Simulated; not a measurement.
# Stack of 2H-WSSe under Hf2CO2 MXene, upper layer turned by 180° in a perpendicular field, part 2 of 2

Wanted: the out-of-plane response of the stack of 2H-WSSe under Hf2CO2 MXene, upper layer turned by 180°. A positive field points along +c.

Plane-wave DFT, PBE-D3(BJ), built-in PAW.

So far. Step 2 (Relaxation): The lattice constant a goes from 3.269 to 3.248 Å.

### 3. Atoms held, field 0, start network

A sawtooth potential applies the field, turning back in the middle of the vacuum. With the dipole correction the typed value is the field outside the slab. The induced dipole is small, so the SCF threshold is tight.

The cell differs from the one that the last finished run ended in (c 54.008 → 28.689 Å).

input.yaml reads:

```yaml
crystal:
  lattice:
    - [3.2476936029, 0.0, 0.0]
    - [-1.6238468015, 2.8125851638, 0.0]
    - [0.0, 0.0, 28.6889562199]
  atoms:
    - { symbol: Se, position: [0.3333333333, 0.6666666667, 0.3137095658] }
    - { symbol: W, position: [0.0, 0.0, 0.3732402904] }
    - { symbol: S, position: [0.3333333333, 0.6666666667, 0.4265576286] }
    - { symbol: O, position: [0.0, 0.0, 0.5246428009] }
    - { symbol: Hf, position: [0.6666666667, 0.3333333333, 0.5573489537] }
    - { symbol: C, position: [0.3333333333, 0.6666666667, 0.6053477363] }
    - { symbol: Hf, position: [0.0, 0.0, 0.653340971] }
    - { symbol: O, position: [0.6666666667, 0.3333333333, 0.6862904342] }
kpoints:
  mp_grid: { grid: [18, 18, 1] }
  band_path:
    path: [[0, 0, 0], [0.5, 0, 0], [0.33333333, 0.33333333, 0], [0, 0, 0]]
    npoints: 16
hamiltonian:
  xc: pbe
  dispersion: d3bj
scf:
  occupations: { method: fermi_dirac, width: 0.02585 }
  convergence: { dr2_threshold: 1.0e-10 }
efield:
  axis: 3
  dipole_correction: true
  ramp_position: 0.97
  ramp_width: 0.06
  amplitude: 0
output:
  dos: { projected: true, e_range: [-6, 5] }
  write_potential: true
  write_density: true
  volumetric_format: npy
  elf: true
```

Command:

```
$ dft run input.yaml --threads 2 --pin off --max-ram 3072MiB --backend cpu --events-out ev --progress --plain --runs-dir out
```

Numbers of over 12 decimals in the logs are rounded to 6 here.

Output:

```text
[...]
Crystal: 8 atoms, lattice volume = 262.057 Å³
Basis set: ecut = 420 eV, 5195 PW (Γ)
Bands: 63, of which v1, the nominal top of the filled ones, is band 52 counted from 1 (51 counted from 0)
Symmetry: 6 space group operations
[...]
k-points: 37 of 324 (time reversal used)
[...]
SCF iter   1: F=—  HF=-49595.081935 eV  |F-HF|=—  |Δ(HF+E_count)|=         —  Δρ=4.15e-3  dr2=1.56e-1  ethr=1.77e-3  p=-0.066 e·Å  D=-4.53e-2 V/Å  ΔV_dip=1.30 eV  dr2_dipole=2.69e-2  V_vac-E_F(+/−)=5.17/3.87 eV  ⟨swp⟩=7.9  Hψ=9566  notcnv=0  defer=10
efield: sawtooth ramp at fractional position 0.9700 (set: `efield.ramp_position`, or a place that a band, a saddle search or an elastic batch's reference lends), width 0.0600; the density the first Hamiltonian is built on has a dipole p = -0.066 e·Å; the dipole correction subtracts the counter field D = -4.53e-2 V/Å, which shifts the + side's vacuum level by +1.30 eV against the − side's; the planar-averaged density in the ramp window peaks in size at 1.6e-5 e/Å³
[...]
SCF iter   2: F=—  HF=-49595.077632 eV  |F-HF|=—  |Δ(HF+E_count)|=   4.30e-3  Δρ=2.65e-3  dr2=6.84e-2  ethr=1.50e-4  p=-0.026 e·Å  D=-1.77e-2 V/Å  ΔV_dip=0.51 eV  dr2_dipole=9.73e-3  V_vac-E_F(+/−)=5.03/4.52 eV  ⟨swp⟩=3.6  Hψ=3589  notcnv=0  defer=171
[...]
SCF iter  13: F=-49595.073233 eV  HF=-49595.073233 eV  |F-HF|=1.09e-10  |Δ(HF+E_count)|=  1.89e-10  Δρ=1.44e-7  dr2=5.20e-11  ethr=1.00e-12  p=-0.035 e·Å  D=-2.39e-2 V/Å  ΔV_dip=0.69 eV  dr2_dipole=1.99e-12  V_vac-E_F(+/−)=4.94/4.26 eV  ⟨swp⟩=14.8  Hψ=9481  notcnv=0
SCF 1 converged in 13 iterations: F = -49595.073233 eV  dr2 = 5.20e-11
[...]
NSCF: frozen V_eff on 49 k-points
efield: sawtooth ramp at fractional position 0.9700 (kept from the solve that this one continues, or follows in the run), width 0.0600; the density the first Hamiltonian is built on has a dipole p = -0.035 e·Å; the dipole correction subtracts the counter field D = -2.39e-2 V/Å, which shifts the + side's vacuum level by +0.69 eV against the − side's; the planar-averaged density in the ramp window peaks in size at 2.4e-6 e/Å³
[...]
SCF converged after 13 iterations
Free energy (F): -49595.073233 eV
[...]
Internal energy: -49595.073233 eV  (E = F + TS)
E sigma→0 (E₀):  -49595.073233 eV
Fermi energy:    4.352772 eV
Dipole field:    D = -0.023913 V/Å  (p = -0.034631 e·Å, saw-weighted, corrected)
Work function:   Φ+ = 4.9435 eV   Φ− = 4.2575 eV
Levels:          The Fermi level and band energies are counted from a zero that moves with the ramp; work functions are not
[...]
--- Band table (eV; the first three rows and the last of 37) ---
  k-point 0: bands = [... 48 lower, 2.4934, 3.6464, 3.8940, 3.8940, 6.1724, 6.1724, 6.4625, 6.4625, ... 7 higher]
  k-point 1: bands = [... 48 lower, 2.5659, 3.5554, 3.6600, 3.7686, 6.1746, 6.3270, 6.3950, 6.5039, ... 7 higher]
  k-point 2: bands = [... 48 lower, 2.7017, 2.9478, 3.4865, 3.5066, 5.9665, 6.0981, 6.3282, 6.4658, ... 7 higher]
  k-point 36: bands = [... 48 lower, 1.3755, 1.4069, 1.4209, 3.5400, 5.2432, 6.5037, 6.5690, 7.3176, ... 7 higher]
```

It took 2.1 min on 2 threads of AMD EPYC (Zen 3), shared host; peak memory 1 GiB.

Numbers from this step:

```yaml
dipole_along_the_normal: -0.03463 e·Å
gap_along_the_path: 0.9408 eV
smallest_direct_gap_along_the_path: 1.703 eV
step_between_the_vacuum_levels: 0.6860 eV
ionisation_energy_upper_face: 5.402 eV
electron_affinity_upper_face: 4.462 eV
ionisation_energy_lower_face: 4.716 eV
gap_the_smaller_of_path_and_mesh: 0.9408 eV
```

Running mean over a fixed 2.5 Å (it still follows the layers) of the planar mean; the ramp of the sawtooth is left out. The electron's electrostatic potential energy less the Fermi level by z:

```csv
z (Å),electron's electrostatic potential energy less the Fermi level (eV)
3.5,4.26
4.0,4.26
4.5,4.26
5.0,4.26
5.5,4.25
6.0,4.22
6.5,4.07
7.0,3.41
7.5,1.74
8.0,-0.246
8.5,-2.30
9.0,-4.79
9.5,-8.20
10.0,-10.4
10.5,-10.9
11.0,-11.3
11.5,-10.9
12.0,-7.70
12.5,-3.94
13.0,-1.43
13.5,0.180
14.0,-0.140
14.5,-2.68
15.0,-6.05
15.5,-8.74
16.0,-10.2
16.5,-10.0
17.0,-8.97
17.5,-8.80
18.0,-9.47
18.5,-10.3
19.0,-9.51
19.5,-7.43
20.0,-4.09
20.5,-0.465
21.0,2.73
21.5,4.50
22.0,4.87
22.5,4.93
23.0,4.94
23.5,4.94
24.0,4.94
24.5,4.94
25.0,4.94
25.5,4.94
```

The density of states has structure finer than the step of the table below, so its rows give means over 0.2 eV, whole bins alone (the curve runs from -6 to 2.46 eV). Peaks (eV: height): -5.50: 10.2, -5.04: 12.3, -4.90: 19.4, -4.54: 11.4, -4.35: 11.5, -4.15: 9.73, -2.91: 13.0.

The density of states by energy, zero at the Fermi level of the run, which the smearing sets inside the gap; means over each step:

| energy (eV) | density of states (states/eV a cell) |
| --- | --- |
| -5.8 | 5.39 |
| -5.6 | 5.26 |
| -5.4 | 6.06 |
| -5.2 | 8.22 |
| -5.0 | 10.5 |
| -4.8 | 11.2 |
| -4.6 | 7.23 |
| -4.4 | 9.11 |
| -4.2 | 5.80 |
| -4.0 | 5.02 |
| -3.8 | 2.10 |
| -3.6 | 2.59 |
| -3.4 | 4.01 |
| -3.2 | 3.71 |
| -3.0 | 5.89 |
| -2.8 | 6.79 |
| -2.6 | 5.10 |
| -2.4 | 4.84 |
| -2.2 | 5.61 |
| -2.0 | 5.04 |
| -1.8 | 4.51 |
| -1.6 | 6.01 |
| -1.4 | 3.81 |
| -1.2 | 2.28 |
| -1.0 | 1.52 |
| -0.8 | 0.946 |
| -0.6 | 0.305 |
| -0.4 | 0.0142 |
| -0.2 | 0 |
| 0.0 | 0 |
| 0.2 | 0 |
| 0.4 | 0.0228 |
| 0.6 | 0.811 |
| 0.8 | 1.02 |
| 1.0 | 2.09 |
| 1.2 | 3.81 |
| 1.4 | 5.21 |
| 1.6 | 4.26 |
| 1.8 | 5.81 |
| 2.0 | 5.39 |
| 2.2 | 4.36 |

Projected DOS per atom over height of the atomic layer and energy from the Fermi level. Layers: Se W S O Hf C Hf O from below.

Ten even steps from '0' (0.00 states/eV) to '9' (2.92 states/eV), each cell a mean:
```
17201000
29201010
26002020
13001010
00001010
00000000
00000000
00000000
01000000
03100100
15110401
21111611
42201310
53401200
21111311
13200100
23400000
22361117
11172129
33493126
21142025
21231013
```
Columns: height of the atomic layer (Å) from 9 to 19.7 (not evenly spaced); rows upwards: energy from the Fermi level (eV) from -5.96 to 2.41.

The electronic bands at the labelled points (eV, zero at the Fermi level of the run, which the smearing sets inside the gap):

| point | band 49 | band 50 | band 51 | band 52 | band 53 | band 54 | band 55 | band 56 |
| --- | --- | --- | --- | --- | --- | --- | --- | --- |
| Γ | -1.86 | -0.71 | -0.46 | -0.46 | 1.82 | 1.82 | 2.11 | 2.11 |
| halfway | -2.43 | -1.68 | -1.58 | -1.50 | 1.00 | 1.29 | 1.70 | 2.29 |
| M | -1.99 | -1.84 | -1.69 | -1.60 | 0.48 | 1.82 | 2.16 | 3.02 |
| halfway | -2.92 | -2.57 | -2.22 | -1.17 | 1.42 | 1.52 | 2.44 | 2.77 |
| K | -2.98 | -2.95 | -2.93 | -0.81 | 0.89 | 2.15 | 2.22 | 2.96 |
| halfway | -2.23 | -2.21 | -1.75 | -1.51 | 1.04 | 1.51 | 1.78 | 2.12 |
| Γ | -1.86 | -0.71 | -0.46 | -0.46 | 1.82 | 1.82 | 2.11 | 2.11 |

Valence density in the ca plane at fractional y = 0.667, with atoms of Se and S and C within 0.2 Å of it. It is the smooth field of the valence electrons, not physical close to the nuclei.

Values in e/Å³, 5 rows by 16 columns, each cell a mean:
```
 0  0  0  1  0  0  0  0  1  0  0  1  0  0  0  0
 0  0  0  0  0  0  0  0  0  0  0  0  0  0  0  0
 0  7  2  0  1  1  0  0  0  1  1  0  0  0  0  0
 0 14  2  0  1  1  0  0  0  1  1  0  0  0  0  0
 0  1  1  0  1  0  0  0  0  1  1  0  0  0  0  0
```
Columns run along c (16.0 Å, from fractional 0.26 to 0.82 of the cell), rows up along a (3.2 Å). Atoms in or near the plane, at fractional coordinates: Se at (0.31, 0.33), S at (0.43, 0.33), C at (0.61, 0.33).

Electrostatic potential energy in the ca plane at fractional y = 0.667, with atoms of Se and S and C within 0.2 Å of it. With pseudopotentials it is smooth inside the atoms' cores, unlike the true potential.

Ten even steps from '0' (-31 eV) to '9' (9 eV), each cell a mean:
```
98886446789999999876456888754578999999999999
99886445789999999875446888754578999999999999
76777667777899999987667888766678999999999999
44457887621379999988788646887889999999999999
56547887201048999998887100688899999999999999
66537887201048999998886000688899999999999999
44457887510269999988888534788889999999999999
65677667776799999987677888776788999999999999
```
Columns run along c (16.0 Å, from fractional 0.30 to 0.86 of the cell; values clipped at the 3rd and 97th percentile), rows up along a (3.2 Å). Atoms in or near the plane, at fractional coordinates: Se at (0.31, 0.33), S at (0.43, 0.33), C at (0.61, 0.33).

ELF in the ca plane at fractional y = 0.667, with atoms of Se and S and C within 0.2 Å of it. It is the smooth field of the valence electrons, not physical close to the nuclei.

Values, 5 rows by 16 columns, each cell a mean:
```
0.00 0.00 0.00 0.00 0.00 0.02 0.15 0.30 0.22 0.23 0.26 0.08 0.25 0.37 0.20 0.23
0.00 0.00 0.00 0.00 0.01 0.16 0.51 0.59 0.30 0.29 0.60 0.37 0.16 0.28 0.17 0.49
0.00 0.00 0.00 0.00 0.07 0.56 0.84 0.57 0.45 0.49 0.60 0.83 0.08 0.09 0.40 0.64
0.00 0.00 0.00 0.00 0.09 0.63 0.84 0.41 0.45 0.49 0.38 0.88 0.10 0.07 0.52 0.49
0.00 0.00 0.00 0.00 0.02 0.32 0.72 0.71 0.39 0.38 0.76 0.60 0.10 0.21 0.19 0.67
```
Columns run along c (16.0 Å, from fractional 0.06 to 0.62 of the cell), rows up along a (3.2 Å). Atoms in or near the plane, at fractional coordinates: Se at (0.31, 0.33), S at (0.43, 0.33), C at (0.61, 0.33).

The gap is 0.94 eV, with the valence edge 5.40 eV and the conduction edge 4.46 eV under the upper vacuum level. Spin-orbit coupling, left out in this run, matters for the bands of elements this heavy.

### 4. Atoms held, field 0.1 V/Å

Edit input.yaml of step 3 so:

```diff
@@ -28,7 +28,6 @@
   dipole_correction: true
-  ramp_position: 0.97
-  ramp_width: 0.06
-  amplitude: 0
+  ramp_position: 0.9479
+  ramp_width: 0.0905
+  amplitude: 0.1
 output:
-  dos: { projected: true, e_range: [-6, 5] }
   write_potential: true
@@ -36,2 +35 @@
   volumetric_format: npy
-  elf: true
```

Output:

```text
[...]
Crystal: 8 atoms, lattice volume = 262.057 Å³
Basis set: ecut = 420 eV, 5195 PW (Γ)
Bands: 63, of which v1, the nominal top of the filled ones, is band 52 counted from 1 (51 counted from 0)
Symmetry: 6 space group operations
[...]
k-points: 37 of 324 (time reversal used)
[...]
k-point 0: bands = [... 48 lower, 2.5411, 3.5896, 3.9602, 3.9602, 6.2371, 6.2371, 6.3918, 6.3918, ... 7 higher]
  k-point 1: bands = [... 48 lower, 2.6131, 3.5360, 3.6886, 3.8348, 6.2375, 6.3245, 6.3900, 6.4352, ... 7 higher]
  k-point 2: bands = [... 48 lower, 2.7534, 3.0088, 3.4529, 3.5526, 6.0029, 6.0426, 6.2621, 6.3916, ... 7 higher]
  k-point 36: bands = [... 48 lower, 1.4398, 1.4784, 1.4807, 3.4637, 5.1678, 6.5036, 6.5692, 7.2411, ... 7 higher]
[key lines of the parts left out:]
SCF converged after 25 iterations
Free energy (F): -49595.072507 eV
Fermi energy:    4.418893 eV
Dipole field:    D = 0.013892 V/Å  (p = 0.020119 e·Å, saw-weighted, corrected)
```

Elapsed: 3.2 min, on 2 threads; peak memory 1 GiB.

The dipole is 0.0201 e·Å, 0.0547 e·Å from its value without field, and the gap 0.941 eV.

### 5. Atoms held, field -0.1 V/Å

Edit input.yaml of step 4 so:

```diff
@@ -30,3 +30,3 @@
   ramp_width: 0.0905
-  amplitude: 0.1
+  amplitude: -0.1
 output:
```

Output:

```text
[...]
Crystal: 8 atoms, lattice volume = 262.057 Å³
Basis set: ecut = 420 eV, 5195 PW (Γ)
Bands: 63, of which v1, the nominal top of the filled ones, is band 52 counted from 1 (51 counted from 0)
Symmetry: 6 space group operations
[...]
k-points: 37 of 324 (time reversal used)
[...]
k-point 0: bands = [... 48 lower, 2.4547, 3.7143, 3.8365, 3.8365, 6.1155, 6.1155, 6.4530, 6.5426, ... 7 higher]
  k-point 1: bands = [... 48 lower, 2.5313, 3.5271, 3.6990, 3.7111, 6.1181, 6.2702, 6.4685, 6.5009, ... 7 higher]
  k-point 2: bands = [... 48 lower, 2.6590, 2.8944, 3.4291, 3.5734, 5.9107, 6.1891, 6.4024, 6.5479, ... 7 higher]
  k-point 36: bands = [... 48 lower, 1.3422, 1.3437, 1.3731, 3.6250, 5.3274, 6.4467, 6.6404, 7.4028, ... 7 higher]
[key lines of the parts left out:]
SCF converged after 24 iterations
Free energy (F): -49595.079432 eV
Fermi energy:    4.295624 eV
Dipole field:    D = -0.061703 V/Å  (p = -0.089359 e·Å, saw-weighted, corrected)
```

It took 3 min on 2 threads; peak memory 1 GiB.

The dipole is -0.0894 e·Å, -0.0547 e·Å from its value without field, and the gap 0.941 eV.

### 6. Response, atoms held

This step: plane-wave DFT, PBE-D3(BJ), built-in PAW; response to a field along the normal, atoms held.

The dipoles give the slope, and the difference of two potentials shows where the field is screened.

Numbers from this step:

```
equivalent conductor thickness p/(ε₀AE) : 10.84 Å
distance between the outer atoms        : 10.69 Å
```

Table of dipole of the cell by applied field:

| applied field (V/Å) | dipole of the cell (e·Å) |
| --- | --- |
| -0.1000 | -0.0894 |
| 0.0000 | -0.0346 |
| 0.1000 | 0.0201 |

Local field over the applied field, running mean. From the potentials at -0.1 and 0.1 V/Å; running mean over 2.8 Å. Local field over applied field against z:

```
z (Å)  local field over applied field
  4.5                           0.998
  5.0                           0.994
  5.5                           0.982
  6.0                           0.953
  6.5                           0.885
  7.0                           0.765
  7.5                           0.614
  8.0                           0.450
  8.5                           0.290
  9.0                           0.162
  9.5                          0.0843
 10.0                          0.0507
 10.5                          0.0387
 11.0                          0.0496
 11.5                          0.0814
 12.0                           0.144
 12.5                           0.239
 13.0                           0.333
 13.5                           0.389
 14.0                           0.404
 14.5                           0.376
 15.0                           0.304
 15.5                           0.208
 16.0                           0.128
 16.5                          0.0832
 17.0                          0.0693
 17.5                          0.0695
 18.0                          0.0736
 18.5                           0.106
 19.0                           0.174
 19.5                           0.290
 20.0                           0.431
 20.5                           0.584
 21.0                           0.734
 21.5                           0.860
 22.0                           0.944
 22.5                           0.981
 23.0                           0.994
 23.5                           0.998
 24.0                           1.000
 24.5                           1.000
```

Electrons, planar mean, per unit field. Induced electron density against z:

```csv
z (Å),induced electron density (e/Å³ per V/Å)
4.5,7.1e-6
5.0,2.2e-5
5.5,6.5e-5
6.0,1.9e-4
6.5,5.1e-4
7.0,0.00126
7.5,0.00268
8.0,0.00351
8.5,0.00153
9.0,8.5e-4
9.5,4.7e-4
10.0,-8.0e-4
10.5,-5.6e-5
11.0,3.4e-4
11.5,1.6e-4
12.0,-8.7e-4
12.5,-0.00117
13.0,-0.00294
13.5,-0.00176
14.0,0.00102
14.5,0.00269
15.0,0.00133
15.5,8.2e-4
16.0,-9.5e-5
16.5,5.3e-4
17.0,2.8e-4
17.5,-1.4e-5
18.0,-6.7e-4
18.5,-8.6e-5
19.0,-8.1e-5
19.5,-0.00177
20.0,-0.00216
20.5,-0.00336
21.0,-0.00170
21.5,-6.2e-4
22.0,-2.0e-4
22.5,-6.2e-5
23.0,-1.7e-5
23.5,-4.8e-6
24.0,-1.3e-6
24.5,-3.7e-7
```

The smaller of the gaps on the path and on the k-mesh, counted as 0 under 0.03 eV. The gap stays at 0.941 eV for applied field from -0.1 to 0.1 V/Å.

By hand: between -0.1 and 0.1 V/Å the dipole changes by 0.1095 e·Å, a slope of 0.5474 e·Å²/V. A perfect conductor of thickness t has p = ε₀AEt, so t = 180.95 × 0.5474 / 9.134 = 10.84 Å (e/ε₀ = 180.95 V·Å, A in Å²).

The induced dipole is that of a conductor 10.84 Å thick.

### 7. Outcome

```json
{
  "gap without field": "0.941 eV",
  "ionisation energy, upper face": "5.40 eV",
  "electron affinity, upper face": "4.46 eV",
  "step between the vacuum levels": "0.686 eV",
  "equivalent conductor thickness, atoms held": "10.8 Å"
}
```

What this shows: The induced dipole equals that of a perfect conductor 10.84 Å thick, while the outer atoms lie 10.69 Å apart; an out-of-plane ε follows only once a thickness t is chosen, by 1 − 1/ε = 10.84 Å / t. The two faces differ: the vacuum level above lies 0.69 eV higher than the one below. The gap stays within 0.01 eV of 0.94 eV over the fields run, up to 0.1 V/Å in size. Semilocal functionals give gaps that are too small, and excitons are not included. Spin-orbit coupling is left out, which matters for the bands of elements this heavy. The MXene's terminations sit over the metal atoms of its far layer; the site over carbon or nitrogen, which some compounds prefer, was not run.

[Logs are printed without paths, hosts, clocks, repeated set-up lines and the standing remarks that a program may print on its own settings, such as how far it seeks lower states.]

[Hosts, paths, dates, database ids (printed as entryN), source tags and the programs' standing remarks are cut or masked in the printed files.]

[Maps of the electrostatic potential energy from the program leave out the sawtooth potential of an applied field or a dipole correction, so their vacuum need not be flat; planar profiles and work functions include it.]

[The density of states shown here was stored with 400 of the rows of the run's finer table, so its peaks can read low, often by over a quarter, or be missed, and its means over a window can be off by a tenth or more.]
